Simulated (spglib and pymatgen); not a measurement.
A powder of Nb₂AlC is hexagonal.

Simulated powder pattern, Ag Kα, λ = 0.560885 Å (kinematic, ideal powder, no thermal factors, no anomalous dispersion; the 18 strongest lines at most, above 1 %, up to 2θ = 30°):

```json
[
 {"2θ (°)": "4.61", "I/Imax (%)": "29"},
 {"2θ (°)": "9.23", "I/Imax (%)": "8.7"},
 {"2θ (°)": "11.91", "I/Imax (%)": "20"},
 {"2θ (°)": "12.13", "I/Imax (%)": "17"},
 {"2θ (°)": "13.78", "I/Imax (%)": "100"},
 {"2θ (°)": "13.87", "I/Imax (%)": "19"},
 {"2θ (°)": "15.09", "I/Imax (%)": "7.1"},
 {"2θ (°)": "18.32", "I/Imax (%)": "17"},
 {"2θ (°)": "20.15", "I/Imax (%)": "8.9"},
 {"2θ (°)": "20.70", "I/Imax (%)": "23"},
 {"2θ (°)": "21.21", "I/Imax (%)": "3.3"},
 {"2θ (°)": "22.70", "I/Imax (%)": "5.0"},
 {"2θ (°)": "23.94", "I/Imax (%)": "2.9"},
 {"2θ (°)": "24.09", "I/Imax (%)": "18"},
 {"2θ (°)": "24.95", "I/Imax (%)": "18"},
 {"2θ (°)": "25.00", "I/Imax (%)": "21"},
 {"2θ (°)": "27.77", "I/Imax (%)": "4.6"},
 {"2θ (°)": "29.04", "I/Imax (%)": "2.9"}
]
```

### Question
What lattice and cell parameters give these lines?

### Answer
Centring P, a = b = 3.123 Å, c = 13.938 Å, α = β = 90.00°, γ = 120.00°. Lines: 4.61° (0002), 9.23° (0004), 11.91° (1 0 -1 0), 12.13° (1 0 -1 1), 13.78° (1 0 -1 3), 13.87° (0006), 15.09° (1 0 -1 4), 18.32° (1 0 -1 6), 20.15° (1 0 -1 7), 20.70° (1 1 -2 0), 21.21° (1 1 -2 2), 22.70° (1 1 -2 4), 23.94° (2 0 -2 0), 24.09° (1 0 -1 9), 24.95° (2 0 -2 3), 25.00° (1 1 -2 6), 27.77° (2 0 -2 6), 29.04° (2 0 -2 7). The structure behind the pattern has space group P6₃/mmc (No. 194); the lines alone need not fix it.

Structure: Materials Project mp-996162, relaxed with DFT. (spglib and pymatgen; tolerance 0.01 Å.)
